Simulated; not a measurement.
**A short convergence ladder for BeSiAs2 (C2, 8 atoms in the cell)**

```xyz
8
Lattice="-2.6608 2.6608 5.3065 2.6608 -2.6608 5.3065 2.6608 2.6608 -5.3065" Properties=species:S:1:pos:R:3 pbc="T T T"
Be     2.6608     0.0000     2.7032
Be     0.0000     0.0000     5.3065
Si     0.0000     2.6608     2.6532
Si     0.0000     0.0000     0.0000
As     3.9027     1.3304     1.3266
As     1.3304     1.4189    -1.3266
As    -1.2419     1.3304     6.6331
As     1.3304     1.2419     3.9798
```

Base method: PBEsol, default PAW files made with PBE (plane waves).

Base settings: basis.ecutwfc = 30.9 Ry; kpoints.mp_grid.grid = 3 3 3; hamiltonian.xc = pbesol; hamiltonian.pseudopotentials = {kind: paw} (the program's default PAW files); scf.occupations.method = fixed.

The count of work is k-points × plane waves × bands × iterations; it is no time. Core times come from one kind of shared machine, to one figure; runs under 30 s give none.

**The cutoff for other potential files**

Level: DFT, PBEsol, plane waves, harder PAW files (source: dft) made with PBE.

In this ladder: hamiltonian.pseudopotentials = {kind: paw, source: dft}.

The second cell is the first with its lattice scaled by 0.98.

The mesh stays at the base's, so the ladder's end is converged at best in this setting alone.

Only quantities that move along the ladder and can be compared are tabulated.

```csv
basis.ecutwfc,free energy less the last step's (meV/atom),energy of the compressed cell less the first (meV/atom),pressure without the Pulay estimate (GPa),count of work / last,core time / last (rough)
31.6 Ry,165.22,16.38,-7.57,0.10,–
39 Ry,26.96,18.84,-1.47,0.15,–
49.2 Ry,1.97,18.96,-0.17,0.21,–
59.9 Ry,0.32,18.95,-0.03,0.28,–
70.6 Ry,0.18,18.95,-0.03,0.36,–
84.5 Ry,0.07,18.94,-0.03,0.46,0.5
105.8 Ry,0.03,18.94,-0.03,0.65,0.6
141.1 Ry,0.00,18.94,-0.03,1.0,1
```

Coarsest basis.ecutwfc that holds the pressure without the Pulay estimate within 0.1 GPa of the last step, with all finer ones: 59.9 Ry, at 0.28 of the last step's count of work; the step before is off by 0.14 GPa.

Coarsest basis.ecutwfc that holds the free energy within 5 meV/atom of the last step, with all finer ones: 49.2 Ry, at 0.21 of the last step's count of work; the step before is off by 27 meV/atom.

Coarsest basis.ecutwfc that holds the energy of the compressed cell less the first within 0.2 meV/atom of the last step, with all finer ones: 39 Ry, at 0.15 of the last step's count of work; the step before is off by 2.6 meV/atom.

The energy difference between the two cells stays within 1 meV/atom of the last step's from 39 Ry on, the total only from 59.9 Ry on: much of the error is common to both cells and cancels.

At the lowest cutoff the pressure without the Pulay estimate lies 7.5 GPa under the last step's, the usual sign of Pulay stress in an incomplete plane-wave basis.

On the base run: the starting cell comes from a database of computed structures (which also holds hypothetical and non-ambient phases and stackings), without a prior relaxation at this level. Its lattice was rescaled by up to half a per cent. One atom was moved a little off its site on purpose.

Keys are those of the program.
